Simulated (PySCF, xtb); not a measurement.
C8H8, SMILES C=c1ccc(cc1)=C.

Harmonic wavenumbers (cm⁻¹) from GFN2-xTB (xtb) at its own minimum, in rising order: 87, 239, 315, 337, 393, 439, 448, 593, 613, 673, 692, 786, 835, 842, 843, 850, 856, 928, 929, 943, 959, 966, 1139, 1193, 1268, 1321, 1330, 1398, 1411, 1426, 1584, 1610, 1635, 1647, 3062, 3063, 3076, 3078, 3106, 3107, 3135, 3135.

### Question
What does PBE0-D3(BJ)/def2-SVP (PySCF 2.14.0) give at its own minimum? (An estimate is asked for; the answer gives what the named calculation found.)

### Answer
107, 275, 323, 382, 396, 467, 487, 628, 658, 711, 762, 793, 827, 839, 848, 901, 910, 952, 981, 987, 1016, 1016, 1147, 1190, 1304, 1353, 1381, 1405, 1462, 1489, 1634, 1671, 1702, 1745, 3171, 3171, 3196, 3196, 3214, 3216, 3277, 3277. Paired by order, the mean absolute difference is 53 cm⁻¹ and the zero-point energies are 80.5 and 83.6 kcal/mol.
